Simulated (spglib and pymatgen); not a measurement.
Simulated powder pattern, Fe Kα, λ = 1.93735 Å (kinematic, ideal powder, no thermal factors, no anomalous dispersion; the 14 strongest lines at most, above 1 %, up to 2θ = 90°):

```json
[
 {"2θ (°)": "3.41", "I/Imax (%)": "100"},
 {"2θ (°)": "6.82", "I/Imax (%)": "7.2"},
 {"2θ (°)": "13.66", "I/Imax (%)": "6.8"},
 {"2θ (°)": "36.69", "I/Imax (%)": "2.5"},
 {"2θ (°)": "42.41", "I/Imax (%)": "3.5"},
 {"2θ (°)": "44.33", "I/Imax (%)": "4.5"},
 {"2θ (°)": "51.31", "I/Imax (%)": "2.0"},
 {"2θ (°)": "53.98", "I/Imax (%)": "3.5"},
 {"2θ (°)": "66.06", "I/Imax (%)": "1.9"}
]
```

**Question.** Which structure gives this pattern?
A. Te6MoW2, P3m1 (No. 156), a = b = 3.5542 Å, c = 32.5838 Å, α = β = 90.00°, γ = 120.00°
B. MoWO6, Cm (No. 8), a = 9.4512 Å, b = 5.4901 Å, c = 5.5339 Å, α = γ = 90.00°, β = 125.56°
C. Te4MoW, P3m1 (No. 156), a = b = 3.5600 Å, c = 40.1042 Å, α = β = 90.00°, γ = 120.00°

**Answer.** A, Te6MoW2, P3m1 (No. 156), a = b = 3.5542 Å, c = 32.5838 Å, α = β = 90.00°, γ = 120.00°

Other candidates: MoWO6, DFT-relaxed, Materials Project mp-1397292; Te4MoW, DFT-relaxed, Materials Project mp-1029256.

Structure: Materials Project mp-1025678, relaxed with DFT. (spglib and pymatgen; tolerance 0.01 Å.)
